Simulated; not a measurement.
# Mg on Ir(100): change of the work function

Aim: the work function of Ir(100) at several coverages of Mg (hollow site), and the dipole that each adsorbate carries.

Method: plane-wave DFT, r2SCAN, built-in PAW, in the first sound run; inputs show where later runs differ.

### Step 1. Starting point

The cell holds 4 atoms: 4 Ir. Cell: a = 2.715 Å, b = 2.715 Å, c = 23.760 Å, α = 90.0°, β = 90.0°, γ = 90.0°. Vacuum lies along c.

### Step 2. The clean slab

The bare slab comes first, as the zero from which every change is counted. The two lowest layers are held at bulk places and the upper ones relax. The dipole correction removes the false field that a one-sided slab makes across the periodic vacuum, so each face gets a flat vacuum level of its own.

The input, input.yaml:

```yaml
crystal:
  lattice:
    - [2.7152900398, 0.0, 0.0]
    - [0.0, 2.7152900398, 0.0]
    - [0.0, 0.0, 23.76]
  atoms:
    - { symbol: Ir, position: [0.5, 0.5, 0.3787878788] }
    - { symbol: Ir, position: [0.0, 0.0, 0.4595959596] }
    - { symbol: Ir, position: [0.5, 0.5, 0.5404040404] }
    - { symbol: Ir, position: [0.0, 0.0, 0.6212121212] }
kpoints:
  mp_grid: { grid: [11, 11, 1] }
hamiltonian:
  xc: r2scan
scf:
  occupations: { method: fermi_dirac, width: 0.1 }
  convergence: { dr2_threshold: 1.0e-08 }
efield:
  axis: 3
  dipole_correction: true
  ramp_position: 0.97
  ramp_width: 0.06
relax:
  f_tol: 0.02
  max_steps: 60
  constraints: [{ sites: [0, 1] }]
output:
  write_potential: true
  write_density: true
  volumetric_format: npy
```

Launch:

```console
dft run input.yaml --threads 4 --pin off --max-ram 12288MiB --backend cpu --events-out ev --progress --plain --runs-dir out
```

Numbers of over 12 decimals in the logs are rounded to 6 here.

Log:

```text
Engine: dft, x86_64-unknown-linux-gnu
Pseudopotentials: kind: paw
Pseudopotential: Ir, paw, valence charge 17, recommended cutoff 500 eV (meta_gga), Ir.paw
Functional definition: r2SCAN
  parameter k0 = 0.174
  parameter k1 = 0.065
  parameter a1 = 4.9479
  exchange = r2scan_x(k0 = k0, k1 = k1, a1 = a1)
  correlation = r2scan_c
Crystal: 4 atoms, lattice volume = 175.178 Å³
Basis set: ecut = 500 eV, 4315 PW (Γ), exchange–correlation on 80×80×720 points (64 copies of the dense FFT grid, shifted against one another)
Bands: 41, of which v1, the nominal top of the filled ones, is band 34 counted from 1 (33 counted from 0)
Symmetry: 8 space group operations
k-points: 21 of 121
Non-local potential: Ir, projectors of the file, l = 0: 3, l = 1: 2, l = 2: 2, l = 3: 1
PAW form: soft (Blöchl's): semilocal exchange-correlation on the pseudo side does not see the compensation charge
PAW frozen core: Ir, regenerated for the run's functional (the file was generated under x = pbe(κ = 0.804, μ = 0.219515), c = pbe(β = 0.066725))
PAW one-centre angular grid: Ir, 590 points (default); XC on 160 Gauss nodes
Initial density: superposition of atomic densities (neutral atoms: chi_scale 0, normalization atom), corrected by the library's trained network
Initial wavefunctions: pseudopotential atomic-orbital guess
Functional: x = r2scan, c = r2scan; τ floored in thin density (d = 2e-4 eV/Å³)
SCF iter   1: F=—  HF=-47791.812647 eV  |F-HF|=—  |Δ(HF+E_count)|=         —  Δρ=8.74e-3  dr2=5.75e-1  dr2_τ=1.17e-1  ethr=1.77e-3  p=0.000 e·Å  D=3.04e-13 V/Å  ΔV_dip=-0.00 eV  dr2_dipole=3.78e-7  V_vac-E_F(+/−)=5.46/5.46 eV  ⟨swp⟩=7.9  Hψ=3909  notcnv=0
efield: sawtooth ramp at fractional position 0.9700 (set: `efield.ramp_position`, or a place that a band, a saddle search or an elastic batch's reference lends), width 0.0600; the density the first Hamiltonian is built on has a dipole p = 0.000 e·Å; the dipole correction subtracts the counter field D = 3.04e-13 V/Å, which shifts the + side's vacuum level by -0.00 eV against the − side's; the planar-averaged density in the ramp window peaks in size at 1.2e-5 e/Å³
preconditioner: auto → LDOS  [metal: Δε(μ)=0.023 eV  Ē_g=6.249 eV  σ=0.100 eV  W_gap=0.06  n_scr=28 (ndim 8)  ℏωp=16.8 eV  f_vac=0.603  D(μ)=5.39/eV (n_scr^D=28)  β→1.0]
SCF iter   2: F=—  HF=-47791.899721 eV  |F-HF|=—  |Δ(HF+E_count)|=   8.71e-2  Δρ=2.49e-3  dr2=1.25e-2  dr2_τ=9.06e-3  ethr=8.46e-4  p=0.000 e·Å  D=2.16e-5 V/Å  ΔV_dip=-0.00 eV  dr2_dipole=4.01e-7  V_vac-E_F(+/−)=5.56/5.56 eV  ⟨swp⟩=3.1  Hψ=1317  notcnv=0  defer=1
SCF iter   3: F=—  HF=-47791.902710 eV  |F-HF|=—  |Δ(HF+E_count)|=   2.99e-3  Δρ=1.65e-3  dr2=1.24e-2  dr2_τ=1.18e-3  ethr=1.84e-5  p=0.000 e·Å  D=5.81e-6 V/Å  ΔV_dip=-0.00 eV  dr2_dipole=4.91e-8  V_vac-E_F(+/−)=5.56/5.57 eV  ⟨swp⟩=3.0  Hψ=1948  notcnv=0  defer=1
SCF iter   4: F=—  HF=-47791.900058 eV  |F-HF|=—  |Δ(HF+E_count)|=   2.65e-3  Δρ=2.46e-4  dr2=2.58e-4  dr2_τ=2.32e-5  ethr=1.82e-5  p=0.000 e·Å  D=5.57e-6 V/Å  ΔV_dip=-0.00 eV  dr2_dipole=2.60e-8  V_vac-E_F(+/−)=5.60/5.60 eV  ⟨swp⟩=2.0  Hψ=1268  notcnv=0  defer=1
SCF iter   5: F=—  HF=-47791.900115 eV  |F-HF|=—  |Δ(HF+E_count)|=   5.74e-5  Δρ=1.20e-4  dr2=7.28e-5  dr2_τ=5.99e-6  ethr=3.79e-7  p=0.000 e·Å  D=2.76e-6 V/Å  ΔV_dip=-0.00 eV  dr2_dipole=2.57e-9  V_vac-E_F(+/−)=5.61/5.61 eV  ⟨swp⟩=3.0  Hψ=1988  notcnv=0  defer=1
SCF iter   6: F=—  HF=-47791.900106 eV  |F-HF|=—  |Δ(HF+E_count)|=   9.06e-6  Δρ=4.51e-5  dr2=6.58e-6  dr2_τ=7.28e-7  ethr=1.07e-7  p=0.000 e·Å  D=1.08e-6 V/Å  ΔV_dip=-0.00 eV  dr2_dipole=4.45e-11  V_vac-E_F(+/−)=5.62/5.62 eV  ⟨swp⟩=2.2  Hψ=1340  notcnv=0  defer=1
SCF iter   7: F=—  HF=-47791.899913 eV  |F-HF|=—  |Δ(HF+E_count)|=   1.93e-4  Δρ=1.44e-5  dr2=4.45e-7  dr2_τ=4.89e-8  ethr=9.67e-9  p=0.000 e·Å  D=3.07e-7 V/Å  ΔV_dip=-0.00 eV  dr2_dipole=3.17e-11  V_vac-E_F(+/−)=5.62/5.62 eV  ⟨swp⟩=2.4  Hψ=1304  notcnv=0  defer=1
SCF iter   8: F=—  HF=-47791.899914 eV  |F-HF|=—  |Δ(HF+E_count)|=   4.63e-7  Δρ=5.37e-6  dr2=7.69e-8  dr2_τ=1.47e-8  ethr=6.54e-10  p=0.000 e·Å  D=1.25e-7 V/Å  ΔV_dip=-0.00 eV  dr2_dipole=4.95e-12  V_vac-E_F(+/−)=5.62/5.62 eV  ⟨swp⟩=3.1  Hψ=1953  notcnv=0  defer=1
SCF iter   9: F=-47791.899914 eV  HF=-47791.899914 eV  |F-HF|=9.68e-10  |Δ(HF+E_count)|=   1.95e-8  Δρ=1.43e-6  dr2=3.30e-9  dr2_τ=1.22e-9  ethr=1.47e-11  p=0.000 e·Å  D=1.75e-8 V/Å  ΔV_dip=-0.00 eV  dr2_dipole=4.46e-13  V_vac-E_F(+/−)=5.63/5.63 eV  ⟨swp⟩=9.1  Hψ=7053  notcnv=0
SCF 1 converged in 9 iterations: F = -47791.899914 eV  dr2 = 3.30e-9
  greatest PAW one-centre occupation: 1.001 electrons in one spin orbital (limit 2), on the Ir atom at site 0 (counted from 0), in its partial waves of l = 1
relax step   1: F+E_penalty+E_count = -47791.89991368 eV  Δ(F+E_penalty+E_count) = +0.000e0 eV  max|allowed force component| = 9.128e-1 eV/Å  Δτ_max = 0.0000 Å  (9 SCF iters, accepted)
Initial density: handed on by an earlier stage of this run
Initial wavefunctions: those handed on with the density
SCF iter   1: F=—  HF=-47791.143063 eV  |F-HF|=—  |Δ(HF+E_count)|=         —  Δρ=1.86e-2  dr2=7.81e0  dr2_τ=7.35e0  ethr=3.10e-3  p=0.000 e·Å  D=3.42e-7 V/Å  ΔV_dip=-0.00 eV  dr2_dipole=2.83e0  V_vac-E_F(+/−)=5.49/5.49 eV  ⟨swp⟩=5.0  Hψ=2462  notcnv=0  defer=1
efield: sawtooth ramp at fractional position 0.9700 (set: `efield.ramp_position`, or a place that a band, a saddle search or an elastic batch's reference lends), width 0.0600; the density the first Hamiltonian is built on has a dipole p = 0.000 e·Å; the dipole correction subtracts the counter field D = 3.42e-7 V/Å, which shifts the + side's vacuum level by -0.00 eV against the − side's; the planar-averaged density in the ramp window peaks in size at 1.1e-5 e/Å³
preconditioner: auto → LDOS  [metal: Δε(μ)=0.036 eV  Ē_g=6.554 eV  σ=0.100 eV  W_gap=0.09  n_scr=28 (ndim 8)  ℏωp=16.8 eV  f_vac=0.612  D(μ)=5.38/eV (n_scr^D=28)  β→1.0]
SCF iter   2: F=—  HF=-47791.972581 eV  |F-HF|=—  |Δ(HF+E_count)|=   8.30e-1  Δρ=1.13e-2  dr2=1.42e0  dr2_τ=1.00e-1  ethr=3.10e-3  p=0.027 e·Å  D=2.80e-2 V/Å  ΔV_dip=-0.67 eV  dr2_dipole=5.24e-1  V_vac-E_F(+/−)=5.06/5.72 eV  ⟨swp⟩=2.1  Hψ=1522  notcnv=0  defer=1
SCF iter   3: F=—  HF=-47791.871041 eV  |F-HF|=—  |Δ(HF+E_count)|=   1.02e-1  Δρ=4.74e-3  dr2=4.38e-1  dr2_τ=6.60e-3  ethr=2.08e-3  p=0.013 e·Å  D=1.39e-2 V/Å  ΔV_dip=-0.33 eV  dr2_dipole=1.76e-1  V_vac-E_F(+/−)=5.35/5.68 eV  ⟨swp⟩=2.2  Hψ=1141  notcnv=0  defer=1
[...]
preconditioner: auto → LDOS  [metal: Δε(μ)=0.044 eV  Ē_g=6.360 eV  σ=0.100 eV  W_gap=0.11  n_scr=28 (ndim 8)  ℏωp=16.8 eV  f_vac=0.607  D(μ)=5.49/eV (n_scr^D=38)  β→1.0]
SCF iter   2: F=—  HF=-47791.946002 eV  |F-HF|=—  |Δ(HF+E_count)|=   1.09e-2  Δρ=7.48e-4  dr2=3.06e-3  dr2_τ=2.38e-4  ethr=2.44e-5  p=-0.001 e·Å  D=-1.13e-3 V/Å  ΔV_dip=0.03 eV  dr2_dipole=2.99e-4  V_vac-E_F(+/−)=5.67/5.64 eV  ⟨swp⟩=2.0  Hψ=1389  notcnv=0  defer=1
SCF iter   3: F=—  HF=-47791.945378 eV  |F-HF|=—  |Δ(HF+E_count)|=   6.24e-4  Δρ=2.38e-4  dr2=2.59e-4  dr2_τ=3.00e-5  ethr=4.50e-6  p=-0.000 e·Å  D=-4.82e-4 V/Å  ΔV_dip=0.01 eV  dr2_dipole=5.52e-5  V_vac-E_F(+/−)=5.65/5.64 eV  ⟨swp⟩=2.0  Hψ=1248  notcnv=0  defer=1
SCF iter   4: F=—  HF=-47791.945353 eV  |F-HF|=—  |Δ(HF+E_count)|=   2.51e-5  Δρ=8.70e-5  dr2=8.87e-5  dr2_τ=1.78e-6  ethr=3.81e-7  p=-0.000 e·Å  D=-3.63e-5 V/Å  ΔV_dip=0.00 eV  dr2_dipole=3.24e-5  V_vac-E_F(+/−)=5.64/5.64 eV  ⟨swp⟩=2.0  Hψ=1258  notcnv=0  defer=1
SCF iter   5: F=—  HF=-47791.945360 eV  |F-HF|=—  |Δ(HF+E_count)|=   6.80e-6  Δρ=2.60e-5  dr2=7.68e-6  dr2_τ=1.34e-7  ethr=1.30e-7  p=0.000 e·Å  D=2.08e-4 V/Å  ΔV_dip=-0.00 eV  dr2_dipole=3.72e-6  V_vac-E_F(+/−)=5.64/5.64 eV  ⟨swp⟩=2.0  Hψ=1244  notcnv=0  defer=1
SCF iter   6: F=—  HF=-47791.945170 eV  |F-HF|=—  |Δ(HF+E_count)|=   1.90e-4  Δρ=1.37e-5  dr2=7.20e-7  dr2_τ=5.49e-8  ethr=1.13e-8  p=0.000 e·Å  D=4.10e-4 V/Å  ΔV_dip=-0.01 eV  dr2_dipole=7.27e-8  V_vac-E_F(+/−)=5.63/5.64 eV  ⟨swp⟩=2.0  Hψ=1280  notcnv=0  defer=1
SCF iter   7: F=—  HF=-47791.945170 eV  |F-HF|=—  |Δ(HF+E_count)|=   2.40e-8  Δρ=4.79e-6  dr2=2.97e-7  dr2_τ=5.79e-9  ethr=1.06e-9  p=0.000 e·Å  D=4.27e-4 V/Å  ΔV_dip=-0.01 eV  dr2_dipole=9.11e-8  V_vac-E_F(+/−)=5.63/5.64 eV  ⟨swp⟩=2.6  Hψ=1512  notcnv=0  defer=1
SCF iter   8: F=—  HF=-47791.945170 eV  |F-HF|=—  |Δ(HF+E_count)|=   1.68e-8  Δρ=2.19e-6  dr2=4.17e-8  dr2_τ=1.58e-9  ethr=4.37e-10  p=0.000 e·Å  D=4.34e-4 V/Å  ΔV_dip=-0.01 eV  dr2_dipole=1.33e-8  V_vac-E_F(+/−)=5.63/5.64 eV  ⟨swp⟩=1.4  Hψ=889  notcnv=0  defer=1
SCF iter   9: F=-47791.945170 eV  HF=-47791.945170 eV  |F-HF|=3.64e-10  |Δ(HF+E_count)|=   1.40e-9  Δρ=6.20e-7  dr2=1.16e-9  dr2_τ=1.10e-10  ethr=1.47e-11  p=0.000 e·Å  D=4.38e-4 V/Å  ΔV_dip=-0.01 eV  dr2_dipole=2.47e-10  V_vac-E_F(+/−)=5.63/5.64 eV  ⟨swp⟩=10.7  Hψ=6368  notcnv=0
SCF 4 converged in 9 iterations: F = -47791.945170 eV  dr2 = 1.16e-9
relax step   4: F+E_penalty+E_count = -47791.94516996 eV  Δ(F+E_penalty+E_count) = -1.561e-3 eV  max|allowed force component| = 2.437e-3 eV/Å  Δτ_max = 0.0101 Å  (9 SCF iters, accepted)
NSCF: frozen V_eff on 21 k-points
the band table was solved once a step of the walk had ended and its energy, with any forces and stress, was formed, with the checks that follow a solve (4264 applications of the Hamiltonian). They found nothing against the state; the energy, forces and stress were not computed again (output.eigenvalues in the input reference)
iter 1 solved again at ethr=1.63e-12 eV; its pass at ethr=3.10e-3 eV (dr2=1.11e-9 eV) is discarded
SCF iter   1: F=—  HF=-47791.945170 eV  |F-HF|=—  |Δ(HF+E_count)|=         —  Δρ=6.20e-7  dr2=1.16e-9  dr2_τ=1.10e-10  ethr=1.63e-12  p=0.000 e·Å  D=4.38e-4 V/Å  ΔV_dip=-0.01 eV  dr2_dipole=2.47e-10  V_vac-E_F(+/−)=5.63/5.64 eV  ⟨swp⟩=2.0  Hψ=3674  notcnv=0
efield: sawtooth ramp at fractional position 0.9700 (kept from the solve that this one continues, or follows in the run), width 0.0600; the density the first Hamiltonian is built on has a dipole p = 0.000 e·Å; the dipole correction subtracts the counter field D = 4.38e-4 V/Å, which shifts the + side's vacuum level by -0.01 eV against the − side's; the planar-averaged density in the ramp window peaks in size at 9.7e-6 e/Å³
preconditioner: auto → LDOS  [metal: Δε(μ)=0.042 eV  Ē_g=6.361 eV  σ=0.100 eV  W_gap=0.10  n_scr=28 (ndim 8)  ℏωp=16.8 eV  f_vac=0.607  D(μ)=5.50/eV (n_scr^D=38)  β→1.0]
SCF iter   2: F=-47791.945170 eV  HF=-47791.945170 eV  |F-HF|=2.04e-10  |Δ(HF+E_count)|=  7.93e-10  Δρ=3.04e-7  dr2=4.65e-10  dr2_τ=4.38e-11  ethr=1.63e-12  p=0.000 e·Å  D=4.39e-4 V/Å  ΔV_dip=-0.01 eV  dr2_dipole=2.71e-11  V_vac-E_F(+/−)=5.63/5.64 eV  ⟨swp⟩=9.1  Hψ=5609  notcnv=0
SCF 5 converged in 2 iterations: F = -47791.945170 eV  dr2 = 4.65e-10
NSCF: frozen V_eff on 21 k-points
the band table was solved once a step of the walk had ended and its energy, with any forces and stress, was formed, with the checks that follow a solve (4059 applications of the Hamiltonian). They found nothing against the state; the energy, forces and stress were not computed again (output.eigenvalues in the input reference)
WARN: The output density's exchange-correlation potential varies sharply where the density is thin. Do not read a vacuum level from v_tot or v_xc, or from such a field of the output density. On a cell that repeats whose density bears no net charge and no dipole along the vacuum's axis use v_es (v_loc + v_h of the components); under efield.dipole_correction with no amplitude use v_es + v_field, which holds any externa [...]
SCF converged after 2 iterations
Free energy (F): -47791.945170 eV
Harris-Foulkes:  -47791.945170 eV  (|F-HF|=2.04e-10)
Internal energy: -47791.767574 eV  (E = F + TS)
E sigma→0 (E₀):  -47791.856372 eV
Entropy (-TS):   -0.177596 eV (-44.399 meV/atom)
Fermi energy:    4.404342 eV
Dipole field:    D = 0.000432 V/Å  (p = 0.000418 e·Å, saw-weighted, corrected)
Work function:   Φ+ = 5.6320 eV   Φ− = 5.6423 eV
Levels:          The Fermi level and band energies are counted from a zero that moves with the ramp; work functions are not
--- Per-component energies (eV) ---
  E_band       = -1809.423305
  E_kinetic    = 2487.823920
  E_local      = -109910.154750  (includes V_loc(G=0)·N_el)
  E_nonlocal   = 298.236868
  E_hartree    = 53759.290843
  E_xc         = -1016.793090
  E_vxc        = -1327.369664  (∫ρ·V_xc dr)
  E_paw        = -36999.213813  (= ΣΔE_a)
  E_vpaw       = -959.460607  (= ΣTr[D̂ρ^β])
  E_aug_tail   = -0.000055  (compensation charges beyond the density's cutoff)
  E_vtau       = 82.920514  (kinetic-family band-sum trace: ∫τ·v_τ [+ j·A + Jᵃ·Aᵃ] dr)
  E_efield     = 0.000000  (sawtooth field / dipole correction)
  E_vefield    = 0.000387  (∫n·V_field dr)
  E_ewald      = 43590.310076
  E_core_change = -1.267574  (= ΣΔE_core)
  E_smearing   = -0.177596  (= −TS)
  E_closure    = -0.000000  (closes the sum)
  Σ components = -47791.945170   (vs F -47791.945170, Δ=0.00e0)
--- Forces (eV/Å), atoms counted from 1 ---
  atom   1  Ir    -0.00000000     0.00000000     0.95146727
  atom   2  Ir    -0.00000000     0.00000000    -0.95353866
  atom   3  Ir    -0.00000000     0.00000000     0.00244067
  atom   4  Ir    -0.00000000     0.00000000    -0.00035858
  max |Σ_I F_I| component: 1.07e-5 eV/Å
--- Band table (eV; the first three rows and the last of 21) ---
  k-point 0: bands = [... 30 lower, 3.0237, 3.3602, 4.1643, 4.3193, 4.3193, 4.6153, 5.2053, 5.4676, ... 3 higher]
  k-point 1: bands = [... 30 lower, 3.0527, 3.3137, 3.4309, 3.6121, 4.5233, 4.7070, 4.9296, 5.2929, ... 3 higher]
  k-point 2: bands = [... 30 lower, 2.8529, 3.1507, 3.2280, 3.2348, 4.2917, 4.5304, 4.5964, 5.2863, ... 3 higher]
  k-point 20: bands = [... 30 lower, 4.8110, 4.8871, 5.4267, 5.7459, 6.2716, 6.4906, 7.4461, 8.8466, ... 3 higher]
--- Relaxed structure (4 steps of the walk, 3 accepted, 0 SCFs on fresh bases) ---
  F+E_penalty+E_count = -47791.94516996 eV   max|allowed force component| = 2.437e-3 eV/Å
  atoms:
    - { symbol: Ir, position: [0.5, 0.5, 0.3787878788] }
    - { symbol: Ir, position: [0.0, 0.0, 0.4595959596] }
    - { symbol: Ir, position: [0.5, 0.5, 0.541272] }
    - { symbol: Ir, position: [0.0, 0.0, 0.618123] }
```

Elapsed: 54 s, on 4 threads of Intel Xeon Platinum 8259CL at 2.50GHz (Skylake/Cascade Lake), shared host; peak memory 0.9 GiB; 3.1 min of CPU time.

The steps of the relaxation:

| step | energy less that of the first step (eV) | largest force component (eV/Å) |
| --- | --- | --- |
| 1 | 0.0000 | 0.9128 |
| 2 | 0.0344 | 1.5279 |
| 3 | -0.0437 | 0.2042 |
| 4 | -0.0453 | 0.0024 |

Relaxation step 2 was tried and not accepted.

Forces are held to the 8 operations that the run works with; a distortion that breaks them can't arise in this run.

The atoms that moved most (Å):

| atom | dx | dy | dz | length |
| --- | --- | --- | --- | --- |
| Ir4 | 0.000 | 0.000 | -0.073 | 0.073 |
| Ir3 | 0.000 | 0.000 | 0.021 | 0.021 |

Final coordinates:

```xyz
4
Lattice="2.7153 0.0000 0.0000 0.0000 2.7153 0.0000 0.0000 0.0000 23.7600" Properties=species:S:1:pos:R:3
Ir    1.3576    1.3576    9.0000
Ir    0.0000    0.0000   10.9200
Ir    1.3576    1.3576   12.8606
Ir    0.0000    0.0000   14.6866
```

Numbers from this step:

```yaml
energy_at_zero_smearing: -47791.8564 eV
work_function_upper_face: 5.632 eV
dipole_along_the_normal: 4.18e-4 e·Å
```

Running mean over 1.92 Å of the planar mean; the ramp of the sawtooth is left out. Electron's electrostatic potential energy less the Fermi level against z:

| z (Å) | electron's electrostatic potential energy less the Fermi level (eV) |
| --- | --- |
| 3.5 | 5.64 |
| 4.0 | 5.64 |
| 4.5 | 5.64 |
| 5.0 | 5.64 |
| 5.5 | 5.63 |
| 6.0 | 5.59 |
| 6.5 | 5.44 |
| 7.0 | 4.85 |
| 7.5 | 2.37 |
| 8.0 | -3.33 |
| 8.5 | -9.28 |
| 9.0 | -12.1 |
| 9.5 | -12.7 |
| 10.0 | -12.9 |
| 10.5 | -13.1 |
| 11.0 | -13.2 |
| 11.5 | -13.1 |
| 12.0 | -13.1 |
| 12.5 | -13.3 |
| 13.0 | -13.7 |
| 13.5 | -14.2 |
| 14.0 | -14.0 |
| 14.5 | -13.0 |
| 15.0 | -10.9 |
| 15.5 | -5.83 |
| 16.0 | 0.496 |
| 16.5 | 4.27 |
| 17.0 | 5.29 |
| 17.5 | 5.55 |
| 18.0 | 5.61 |
| 18.5 | 5.63 |
| 19.0 | 5.63 |
| 19.5 | 5.63 |
| 20.0 | 5.63 |
| 20.5 | 5.63 |

The relaxation took 4 steps and lowered the energy by 0.045 eV; the largest force on the free atoms ends at 0.0024 eV/Å.

The work function of the upper face is 5.63 eV.

(Part 1 of 5 ends here.)

[Logs are printed without paths, hosts, clocks, repeated set-up lines and the standing remarks that a program may print on its own settings, such as how far it seeks lower states.]

[Hosts, paths, dates, database ids (printed as entryN), source tags and the programs' standing remarks are cut or masked in the printed files.]

[Maps of the electrostatic potential energy from the program leave out the sawtooth potential of an applied field or a dipole correction, so their vacuum need not be flat; planar profiles and work functions include it.]
